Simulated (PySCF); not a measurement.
Gas-phase reaction: SiH2(NH2)2 = N2 + SiH2 + 2 H2

Method: PySCF energies plus ideal-gas RRHO corrections (1 bar). † marks an energy on the PBE0/def2-TZVP geometry and frequencies; other levels use their own. 6-31G* has spherical d functions here. All species are closed-shell singlets. SiH2(NH2)2: computed as isolated molecules; such fragments, hydroxides, amides, oligomers or adducts are transient or little studied in the gas.

HF/def2-TZVP† gives ΔH°(298 K) = 371 kJ.

Task: What do PBE0/def2-SVP†, HF/6-31G*, ωB97X-V/def2-TZVP† give?

Result: PBE0/def2-SVP†: 446 kJ; HF/6-31G*: 333 kJ; ωB97X-V/def2-TZVP†: 434 kJ. For scale, ΔH°(298 K) is 371 kJ at this level, 421 kJ at ωB97M-V/def2-TZVP†, and runs from 333 to 617 kJ over the 20 levels computed.
